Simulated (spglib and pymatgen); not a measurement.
Space group C2/c (No. 15); a = 9.3219 Å, b = 4.4359 Å, c = 8.4661 Å, α = 90.00°, β = 116.43°, γ = 90.00°

```tsv
atom	site	symmetry	x	y	z
Os	4e	2	0.0000	0.2533	0.2500
O	8f	1	0.1192	0.0300	0.1927
O	8f	1	0.3828	0.0232	0.5748
```

Problem. List the strongest reflections for Cu Kα radiation (λ = 1.54184 Å).

Solution. Simulated powder pattern, Cu Kα, λ = 1.54184 Å (kinematic, ideal powder, no thermal factors, no anomalous dispersion; the 30 strongest lines at most, above 1 %, up to 2θ = 90°):

| 2θ (°) | d (Å) | I/Imax (%) | hkl |
|---|---|---|---|
| 21.29 | 4.174 | 61 | (200) |
| 23.28 | 3.821 | 100 | (-1 1 1) |
| 23.47 | 3.790 | 48 | (002) |
| 23.66 | 3.760 | 47 | (-2 0 2) |
| 27.73 | 3.217 | 63 | (111) |
| 35.36 | 2.539 | 31 | (-3 1 1) |
| 38.13 | 2.360 | 25 | (-1 1 3) |
| 38.54 | 2.336 | 12 | (202) |
| 38.91 | 2.315 | 12 | (-4 0 2) |
| 41.37 | 2.182 | 20 | (-3 1 3) |
| 44.34 | 2.043 | 16 | (311) |
| 46.36 | 1.959 | 15 | (220) |
| 46.67 | 1.946 | 16 | (113) |
| 47.50 | 1.914 | 14 | (022) |
| 47.60 | 1.910 | 14 | (-2 2 2) |
| 48.00 | 1.895 | 6.6 | (004) |
| 48.42 | 1.880 | 6.5 | (-4 0 4) |
| 54.70 | 1.678 | 10.0 | (-5 1 3) |
| 54.83 | 1.674 | 8.9 | (-5 1 1) |
| 57.28 | 1.608 | 8.7 | (222) |
| 57.56 | 1.601 | 8.4 | (-4 2 2) |
| 58.68 | 1.573 | 7.2 | (-3 1 5) |
| 60.46 | 1.531 | 11 | (-2 2 4) |
| 60.72 | 1.525 | 6.8 | (-1 1 5) |
| 60.96 | 1.520 | 11 | (420) |
| 63.30 | 1.469 | 6.5 | (313) |
| 64.69 | 1.441 | 6.1 | (024) |
| 65.03 | 1.434 | 6.0 | (-4 2 4) |
| 65.53 | 1.424 | 5.8 | (-5 1 5) |
| 65.87 | 1.418 | 5.3 | (511) |

Coordinates from mp-540783 of the Materials Project (computed, not measured). By spglib and pymatgen, symprec 0.01 Å.
